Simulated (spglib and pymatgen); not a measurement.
Space group P6₃/mmc (No. 194); a = b = 6.414 Å, c = 4.512 Å, α = β = 90.00°, γ = 120.00°

```tsv
atom	site	symmetry	x	y	z
Pm	2d	-6m2	0.6667	0.3333	0.2500
Ga	6h	mm2	0.1414	0.2827	0.2500
```

Problem. Do the factor-group analysis of the Γ-point phonons.

Solution. Point group 6/mmm, 8 atoms in the primitive cell, 24 modes. Γ = A1g + A2g + 2B1g + E1g + 3E2g + 2A2u + B1u + B2u + 3E1u + E2u. Acoustic: A2u + E1u. IR active: A2u + 2E1u. Raman active: A1g + E1g + 3E2g. Silent: A2g + 2B1g + B1u + B2u + E2u. (Labels as in phonopy's character tables, standard setting.)

The structure is the DFT-relaxed one (GGA, GGA+U or r2SCAN) of Materials Project entry mp-863682. Worked out with spglib and pymatgen to 0.01 Å.
